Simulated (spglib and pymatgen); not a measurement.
**Yb2Ge6Pt in Amm2**

Space group Amm2 (No. 38); a = 4.2852 Å, b = 3.9077 Å, c = 22.4723 Å, α = 90.00°, β = 90.00°, γ = 90.00°

| atom | site | symmetry | x | y | z |
|---|---|---|---|---|---|
| Yb | 2a | mm2 | 0.0000 | 0.0000 | 0.0004 |
| Yb | 2a | mm2 | 0.0000 | 0.0000 | 0.3335 |
| Ge | 2a | mm2 | 0.0000 | 0.0000 | 0.7171 |
| Ge | 2a | mm2 | 0.0000 | 0.0000 | 0.6066 |
| Ge | 2b | mm2 | 0.5000 | 0.5000 | 0.9557 |
| Ge | 2b | mm2 | 0.5000 | 0.5000 | 0.3887 |
| Ge | 2b | mm2 | 0.5000 | 0.5000 | 0.5997 |
| Ge | 2b | mm2 | 0.5000 | 0.5000 | 0.7101 |
| Pt | 2b | mm2 | 0.5000 | 0.5000 | 0.2803 |

The cell is strained by -3 % along [010]; perpendicular directions and fractional coordinates are kept.

Task: What space group results, and how do the sites split?

Result: Orthorhombic, point group mm2 (order 4, from 4), Pearson symbol oS18. Geometry alone; nothing is said of energy. Sites in one of the equivalent settings:

Space group Amm2 (No. 38); a = 4.2852 Å, b = 3.7904 Å, c = 22.4723 Å, α = β = γ = 90.00°

| atom | site | symmetry | x | y | z |
|---|---|---|---|---|---|
| Yb | 2a | mm2 | 0.0000 | 0.0000 | 0.0004 |
| Yb | 2a | mm2 | 0.0000 | 0.0000 | 0.3335 |
| Ge | 2a | mm2 | 0.0000 | 0.0000 | 0.7171 |
| Ge | 2a | mm2 | 0.0000 | 0.0000 | 0.6066 |
| Ge | 2b | mm2 | 0.5000 | 0.5000 | 0.9557 |
| Ge | 2b | mm2 | 0.5000 | 0.5000 | 0.3887 |
| Ge | 2b | mm2 | 0.5000 | 0.5000 | 0.5997 |
| Ge | 2b | mm2 | 0.5000 | 0.5000 | 0.7101 |
| Pt | 2b | mm2 | 0.5000 | 0.5000 | 0.2803 |

Coordinates from mp-1092256 of the Materials Project (computed, not measured). Worked out with spglib and pymatgen to 0.01 Å.
